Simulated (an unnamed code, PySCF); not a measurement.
Species: C2H2ClF3, net charge 0, singlet state. 
Coordinates optimised at B3LYP-D3(BJ)/def2-TZVP (unnamed code):
```
C
F 1 1.3404
F 1 1.3404 2 107.98
F 1 1.3512 2 107.61 3 -115.90
C 1 1.5161 2 112.41 3 124.57
H 5 1.0865 1 108.64 2 59.01
H 5 1.0865 6 110.20 1 -118.91
Cl 5 1.7801 6 108.69 7 -119.02
```
Charge 0, spin multiplicity 1.

Wanted: atomisation energy (electronic, to ground-state atoms), in kcal/mol. Cores are frozen in the correlated levels unless marked. Open shells are spin-unrestricted. Spin-orbit coupling is left out. Non-relativistic. The coupled-cluster limit lacks core correlation, which all-electron functionals hold. CBS(X,Y): correlation extrapolated as X^-3; Hartree-Fock from the larger set. [CCSD(T)-MP2]/basis is that difference in the basis named.

```csv
level,program,atomisation energy (kcal/mol),minus last row,rough core time
HF/aug-cc-pV(Q+d)Z,unnamed code,508.2,-225.8,25 s
HF-D4/def2-TZVPD,PySCF + dftd4,520.7,-213.3,-
PBE-D3(BJ)/def2-TZVPD,unnamed code + dftd3,763.7,29.7,under 20 s
B3LYP-D4/def2-TZVPD,unnamed code + dftd4,725.4,-8.6,under 20 s
MP2/6-31G,unnamed code,596.2,-137.8,-
MP2/aug-cc-pV(T+d)Z,unnamed code,747.8,13.8,-
MP2/cc-pV(T+d)Z,unnamed code,741.4,7.4,-
CCSD/6-31G,unnamed code,577.0,-157.0,-
"RI-MP2/CBS(cc-pV(T+d)Z,cc-pV(Q+d)Z)+[CCSD(T)-MP2]/cc-pV(T+d)Z",unnamed code,733.1,-0.9,-
"RI-MP2/CBS(aug-cc-pV(T+d)Z,aug-cc-pV(Q+d)Z)+[CCSD(T)-MP2]/aug-cc-pV(T+d)Z",unnamed code,734.0,0.0,12 min
```

Core times are rough, on shared machines, summed over the molecules involved; a dash marks a level read off another run, or run on other hardware, by another program or under a memory cap.
